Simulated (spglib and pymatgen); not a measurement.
Ho$_{5}$BiAu$_{2}$ in I4/mcm

Space group I4/mcm (No. 140); a = b = 8.065 Å, c = 12.998 Å, α = β = γ = 90.00°

```csv
atom,site,symmetry,x,y,z
Ho,4c,4/m..,0.0000,0.0000,0.0000
Ho,16l,..m,0.1542,0.3458,0.1394
Bi,4a,422,0.0000,0.0000,0.2500
Au,8h,m.2m,0.3617,0.1383,0.0000
```

### Question
List all atoms of the conventional cell.

### Answer
32 atoms, in fractional coordinates:

| atom | x | y | z |
|---|---|---|---|
| Ho | 0.0000 | 0.0000 | 0.0000 |
| Ho | 0.0000 | 0.0000 | 0.5000 |
| Ho | 0.5000 | 0.5000 | 0.0000 |
| Ho | 0.5000 | 0.5000 | 0.5000 |
| Ho | 0.1542 | 0.3458 | 0.1394 |
| Ho | 0.1542 | 0.3458 | 0.8606 |
| Ho | 0.1542 | 0.6542 | 0.3606 |
| Ho | 0.1542 | 0.6542 | 0.6394 |
| Ho | 0.3458 | 0.1542 | 0.3606 |
| Ho | 0.3458 | 0.1542 | 0.6394 |
| Ho | 0.3458 | 0.8458 | 0.1394 |
| Ho | 0.3458 | 0.8458 | 0.8606 |
| Ho | 0.6542 | 0.1542 | 0.1394 |
| Ho | 0.6542 | 0.1542 | 0.8606 |
| Ho | 0.6542 | 0.8458 | 0.3606 |
| Ho | 0.6542 | 0.8458 | 0.6394 |
| Ho | 0.8458 | 0.3458 | 0.3606 |
| Ho | 0.8458 | 0.3458 | 0.6394 |
| Ho | 0.8458 | 0.6542 | 0.1394 |
| Ho | 0.8458 | 0.6542 | 0.8606 |
| Bi | 0.0000 | 0.0000 | 0.2500 |
| Bi | 0.0000 | 0.0000 | 0.7500 |
| Bi | 0.5000 | 0.5000 | 0.2500 |
| Bi | 0.5000 | 0.5000 | 0.7500 |
| Au | 0.1383 | 0.3617 | 0.5000 |
| Au | 0.1383 | 0.6383 | 0.0000 |
| Au | 0.3617 | 0.1383 | 0.0000 |
| Au | 0.3617 | 0.8617 | 0.5000 |
| Au | 0.6383 | 0.1383 | 0.5000 |
| Au | 0.6383 | 0.8617 | 0.0000 |
| Au | 0.8617 | 0.3617 | 0.0000 |
| Au | 0.8617 | 0.6383 | 0.5000 |

The structure is the DFT-relaxed one (GGA, GGA+U or r2SCAN) of Materials Project entry mp-1188851. Analysis: spglib and pymatgen, 0.01 Å.
